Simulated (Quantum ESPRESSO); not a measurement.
Field gradients of Rb₃Na(WO₄)₂ from the PAW reconstruction of the field gradient on a scalar-relativistic PBE ground state (a modified build of Quantum ESPRESSO, JTH datasets), 30 Ha, k-mesh 4×4×3 through Γ:

```xyz
14
Lattice="6.3581 0.0000 0.0000 -3.1791 5.5063 0.0000 0.0000 0.0000 8.0229" Properties=species:S:1:pos:R:3 pbc="T T T"
Rb     0.0000     0.0000     4.0115
Rb     3.1791     1.8354     1.3527
Rb     0.0000     3.6709     6.6702
Na     0.0000     0.0000     0.0000
W      3.1791     1.8354     5.8058
W      0.0000     3.6709     2.2171
O      3.1791     3.5406     6.4554
O      0.0000     1.9657     1.5675
O      1.7023     0.9828     6.4554
O      1.4767     4.5234     1.5675
O      4.6558     0.9828     6.4554
O     -1.4767     4.5234     1.5675
O      3.1791     1.8354     4.0006
O      0.0000     3.6709     4.0224
```
Geometry: a computed entry of the Materials Project; it was not checked against measured cells. It is Rb3Na(WO4)2 in P-3m1; whether this form has been observed was not checked. Stability against distortions was not tested. Forces on the atoms reach 1.10 eV/Å at this level. The run has no spin polarisation.

Vzz is the sum of three terms, each taken along its main axis: the smooth valence density, the ions (nucleus and frozen core) with the augmentation charges of all other spheres, and the all-electron minus smooth density in the atom's own sphere. The split hangs on the datasets.  Cores are frozen. Against all-electron runs on small test molecules, this scheme's |Vzz| missed by −2 to +6 % on O. Rb, Na, W had no test against all-electron runs. Spin–orbit coupling is left out, a limit on W.

```
site                            smooth valence density  ions and other spheres  own sphere  Vzz (a.u.)
------------------------------  ----------------------  ----------------------  ----------  ----------
Rb1 (atom 1)                                    -0.061                   0.046           …           …
Rb2 (atoms 2, 3)                                -0.023                   0.018           …           …
Na (atom 4)                                     -0.019                   0.014           …           …
W (atoms 5, 6)                                  -0.033                   0.027           …           …
O1 (atoms 7, 8, 9, 10, 11, 12)                  -0.336                   0.396           …           …
O2 (atoms 13, 14)                               -0.478                   0.527           …           …
```

Problem. What belongs in the gaps?

Solution. 
- Rb1 (atom 1), own sphere: -0.446
- Rb1 (atom 1), Vzz (a.u.): -0.461
- Rb2 (atoms 2, 3), own sphere: -0.208
- Rb2 (atoms 2, 3), Vzz (a.u.): -0.213
- Na (atom 4), own sphere: -0.039
- Na (atom 4), Vzz (a.u.): -0.044
- W (atoms 5, 6), own sphere: -0.730
- W (atoms 5, 6), Vzz (a.u.): -0.736
- O1 (atoms 7, 8, 9, 10, 11, 12), own sphere: 0.089
- O1 (atoms 7, 8, 9, 10, 11, 12), Vzz (a.u.): 0.149
- O2 (atoms 13, 14), own sphere: 0.021
- O2 (atoms 13, 14), Vzz (a.u.): 0.070
